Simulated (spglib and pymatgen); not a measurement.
```yaml
crystal:
  lattice:
    - [5.25598, -3.70839, 0.00000]
    - [5.25598, 3.70839, 0.00000]
    - [-0.03084, 0.00000, 10.51047]
  atoms:
    - { symbol: Mn, position: [0.50000, 0.50000, 0.50000] }
    - { symbol: Al, position: [0.10350, 0.71170, 0.40760] }
    - { symbol: Al, position: [0.89650, 0.28830, 0.59240] }
    - { symbol: Al, position: [0.28830, 0.89650, 0.59240] }
    - { symbol: Al, position: [0.71170, 0.10350, 0.40760] }
    - { symbol: Al, position: [0.60230, 0.21210, 0.90690] }
    - { symbol: Al, position: [0.39770, 0.78790, 0.09310] }
    - { symbol: Al, position: [0.78790, 0.39770, 0.09310] }
    - { symbol: Al, position: [0.21210, 0.60230, 0.90690] }
    - { symbol: Al, position: [0.03360, 0.66260, 0.15250] }
    - { symbol: Al, position: [0.96640, 0.33740, 0.84750] }
    - { symbol: Al, position: [0.33740, 0.96640, 0.84750] }
    - { symbol: Al, position: [0.66260, 0.03360, 0.15250] }
    - { symbol: Al, position: [0.53270, 0.16350, 0.65190] }
    - { symbol: Al, position: [0.46730, 0.83650, 0.34810] }
    - { symbol: Al, position: [0.83650, 0.46730, 0.34810] }
    - { symbol: Al, position: [0.16350, 0.53270, 0.65190] }
    - { symbol: Al, position: [0.24450, 0.24450, 0.05970] }
    - { symbol: Al, position: [0.75550, 0.75550, 0.94030] }
    - { symbol: Al, position: [0.74500, 0.74500, 0.55950] }
    - { symbol: Al, position: [0.25500, 0.25500, 0.44050] }
    - { symbol: Al, position: [0.43990, 0.43990, 0.25600] }
    - { symbol: Al, position: [0.56010, 0.56010, 0.74400] }
    - { symbol: Al, position: [0.94080, 0.94080, 0.75440] }
    - { symbol: Al, position: [0.05920, 0.05920, 0.24560] }
    - { symbol: Cr, position: [0.00000, 0.00000, 0.00000] }
```

Problem. Convert this structure to an XYZ file.

Solution. 
```xyz
26
Lattice="5.2560 -3.7084 0.0000 5.2560 3.7084 0.0000 -0.0308 0.0000 10.5105" Properties=species:S:1:pos:R:3 pbc="T T T"
Mn     5.2406     0.0000     5.2552
Al     4.2721     2.2554     4.2841
Al     6.2090    -2.2554     6.2264
Al     6.2090     2.2554     6.2264
Al     4.2721    -2.2554     4.2841
Al     4.2525    -1.4470     9.5319
Al     6.2286     1.4470     0.9785
Al     6.2286    -1.4470     0.9785
Al     4.2525     1.4470     9.5319
Al     3.6545     2.3326     1.6028
Al     6.8266    -2.3326     8.9076
Al     6.8266     2.3326     8.9076
Al     3.6545    -2.3326     1.6028
Al     3.6391    -1.3691     6.8518
Al     6.8420     1.3691     3.6587
Al     6.8420    -1.3691     3.6587
Al     3.6391     1.3691     6.8518
Al     2.5683     0.0000     0.6275
Al     7.9128     0.0000     9.8830
Al     7.8141     0.0000     5.8806
Al     2.6670     0.0000     4.6299
Al     4.6163     0.0000     2.6907
Al     5.8648     0.0000     7.8198
Al     9.8664     0.0000     7.9291
Al     0.6147     0.0000     2.5814
Cr     0.0000     0.0000     0.0000
```

Coordinates from mp-1221714 of the Materials Project (computed, not measured). (spglib and pymatgen; tolerance 0.01 Å.)
